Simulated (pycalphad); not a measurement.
Source of the numbers: pycalphad with the COST 507 light-alloy database (1999); pressure 1 atm. The data set is of 1999 and partly superseded. Phase fractions are per mole of atoms.

Task: Give the equilibrium state of Al-9.77Sn-2.24Zn (at.%) at 420 K.

Result: fcc, fraction 0.902, with <0.01 Sn, 2.4 Zn at.%; bct (Sn), fraction 0.098, with 99.33 Sn, 0.35 Zn at.%.

Task: Give the equilibrium state of Al-9.77Sn-2.24Zn (at.%) at 740 K.

Result: 
```
T = 740.00 K, P = 101325 Pa, N = 1 mol of atoms
G = -29740 J/mol, H = 13742 J/mol, S = 58.76 J/(mol K)  (SER reference)
chemical potentials (J/mol): Al -27050, Sn -49201, Zn -50524
phase             fraction      x(Al)      x(Sn)      x(Zn)
FCC_A1              0.8673     0.9823   0.000906     0.0168
LIQUID              0.1327     0.2107     0.7303     0.0590
```

FCC_A1 is fcc.
